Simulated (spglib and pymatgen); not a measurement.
**TbMg2 in P6₃/mmc**

Space group P6₃/mmc (No. 194); a = 6.0506 Å, b = 6.0506 Å, c = 9.7972 Å, α = 90.00°, β = 90.00°, γ = 120.00°

```tsv
atom	site	symmetry	x	y	z
Tb	4f	3m.	0.3333	0.6667	0.0646
Mg	2a	-3m.	0.0000	0.0000	0.0000
Mg	6h	mm2	0.3422	0.1711	0.2500
```

### Question
List all atoms of the conventional cell.

### Answer
12 atoms, in fractional coordinates:

```json
[
 {"atom": "Tb", "x": "0.3333", "y": "0.6667", "z": "0.0646"},
 {"atom": "Tb", "x": "0.3333", "y": "0.6667", "z": "0.4354"},
 {"atom": "Tb", "x": "0.6667", "y": "0.3333", "z": "0.5646"},
 {"atom": "Tb", "x": "0.6667", "y": "0.3333", "z": "0.9354"},
 {"atom": "Mg", "x": "0.0000", "y": "0.0000", "z": "0.0000"},
 {"atom": "Mg", "x": "0.0000", "y": "0.0000", "z": "0.5000"},
 {"atom": "Mg", "x": "0.1711", "y": "0.3422", "z": "0.7500"},
 {"atom": "Mg", "x": "0.1711", "y": "0.8289", "z": "0.7500"},
 {"atom": "Mg", "x": "0.3422", "y": "0.1711", "z": "0.2500"},
 {"atom": "Mg", "x": "0.6578", "y": "0.8289", "z": "0.7500"},
 {"atom": "Mg", "x": "0.8289", "y": "0.1711", "z": "0.2500"},
 {"atom": "Mg", "x": "0.8289", "y": "0.6578", "z": "0.2500"}
]
```

The structure is the DFT-relaxed one (GGA, GGA+U or r2SCAN) of Materials Project entry mp-11497. Analysis: spglib and pymatgen, 0.01 Å.
